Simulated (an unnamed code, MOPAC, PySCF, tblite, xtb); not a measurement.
Energy landscape of H3, doublet: collinear H-H-H surface. Scanned: first H-H distance and second H-H distance.

- GFN2-xTB, 300 K electronic temperature (tblite)
- UHF/def2-SVP (PySCF)
- FCI/aug-cc-pVDZ = full CI/aug-cc-pVDZ, frozen core (unnamed code)
- UHF/aug-cc-pVDZ (unnamed code)
- MP2/aug-cc-pVDZ = MP2 on UHF/aug-cc-pVDZ, frozen core (unnamed code)
- CCSD/aug-cc-pVDZ = CCSD on UHF/aug-cc-pVDZ, frozen core (unnamed code)
- CCSD(T)/aug-cc-pVDZ = unnamed code with CCSD(T) on UHF/aug-cc-pVDZ, frozen core
- CASSCF(3,3)/aug-cc-pVDZ (unnamed code)
- MRCISD+Q/aug-cc-pVDZ = FIC MRCISD+Q on CASSCF(3,3)/aug-cc-pVDZ, frozen core (unnamed code)
- NEVPT2/aug-cc-pVDZ = SC NEVPT2 on CASSCF(3,3)/aug-cc-pVDZ, frozen core (unnamed code)
- NEVPT4(SD)/aug-cc-pVDZ = FIC NEVPT4(SD) on CASSCF(3,3)/aug-cc-pVDZ, frozen core (unnamed code)
- UKS-B3LYP/aug-cc-pVDZ = unrestricted B3LYP/aug-cc-pVDZ in the unnamed code
- UKS-PBE/aug-cc-pVDZ = unrestricted PBE/aug-cc-pVDZ (unnamed code)
- PM3, unrestricted, heats of formation (MOPAC)
- AM1, unrestricted, heats of formation (MOPAC)
- GFN1-xTB (xtb)
- UKS-B3LYP/6-31G* = PySCF with unrestricted B3LYP/6-31G*, spherical d
- UKS-LDA (SVWN5)/6-31G* = unrestricted LDA (SVWN5)/6-31G*, spherical d run with PySCF
- UMP2/6-31G* = unrestricted MP2 (frozen core)/6-31G*, spherical d (PySCF)
- UKS-M06-2X/6-31G* = unrestricted M06-2X/6-31G*, spherical d in PySCF

Energies in kJ/mol at chosen points (x: first H-H distance (Å); y: second H-H distance (Å)), relative to x = 2.15, y = 0.73:

| method | (1.56, 0.85) | (1.34, 0.96) | (1.09, 0.85) | (2.15, 0.85) | (0.68, 2.15) | (1, 2.15) | (1.34, 0.79) |
|---|---|---|---|---|---|---|---|
| GFN2-xTB | -23.4 | -28.1 | -19.1 | -1.7 | 13.5 | 29.0 | -21.1 |
| UHF | 31.1 | 71.9 | 57.3 | 15.4 | 9.3 | 74.2 | 34.3 |
| FCI/aug-cc-pVDZ | 18.6 | 48.3 | 31.2 | 8.9 | 11.8 | 57.9 | 19.8 |
| UHF/aug-cc-pVDZ | 30.6 | 71.1 | 56.7 | 14.9 | 9.4 | 72.9 | 33.9 |
| MP2/aug-cc-pVDZ | 23.9 | 61.4 | 42.8 | 11.9 | 10.7 | 65.8 | 25.4 |
| CCSD/aug-cc-pVDZ | 19.0 | 49.2 | 32.2 | 8.9 | 11.7 | 58.0 | 20.4 |
| CCSD(T)/aug-cc-pVDZ | 18.8 | 48.6 | 31.4 | 8.9 | 11.8 | 58.0 | 19.9 |
| CASSCF(3,3)/aug-cc-pVDZ | 23.4 | 58.5 | 54.2 | 5.6 | 12.8 | 49.8 | 32.6 |
| MRCISD+Q/aug-cc-pVDZ | 19.2 | 49.3 | 31.7 | 9.0 | 11.7 | 58.3 | 20.4 |
| NEVPT2/aug-cc-pVDZ | 19.9 | 50.4 | 36.3 | 7.7 | 12.1 | 55.1 | 23.1 |
| NEVPT4(SD)/aug-cc-pVDZ | 19.3 | 49.4 | 32.2 | 8.8 | 11.8 | 57.8 | 20.8 |
| UKS-B3LYP/aug-cc-pVDZ | 10.5 | 32.1 | 10.0 | 8.9 | 11.7 | 58.4 | 6.8 |
| UKS-PBE/aug-cc-pVDZ | 8.2 | 27.4 | 7.4 | 5.9 | 13.0 | 52.0 | 5.9 |
| PM3 | 7.6 | 46.7 | -31.3 | 31.9 | -0.9 | 108.2 | -17.9 |
| AM1 | 32.3 | 77.2 | 14.2 | 36.0 | -4.5 | 111.4 | 10.0 |
| GFN1-xTB | 2.6 | 23.1 | 11.3 | 8.5 | 17.2 | 57.5 | -0.4 |
| UKS-B3LYP/6-31G* | 17.1 | 42.2 | 16.6 | 15.1 | 8.1 | 68.8 | 11.1 |
| UKS-LDA (SVWN5)/6-31G* | 0.1 | 14.1 | -6.4 | 6.1 | 12.3 | 50.2 | -5.1 |
| UMP2/6-31G* | 33.5 | 77.1 | 59.6 | 18.0 | 7.0 | 75.1 | 35.5 |
| UKS-M06-2X/6-31G* | 26.6 | 58.6 | 35.3 | 17.6 | 7.0 | 74.2 | 23.0 |
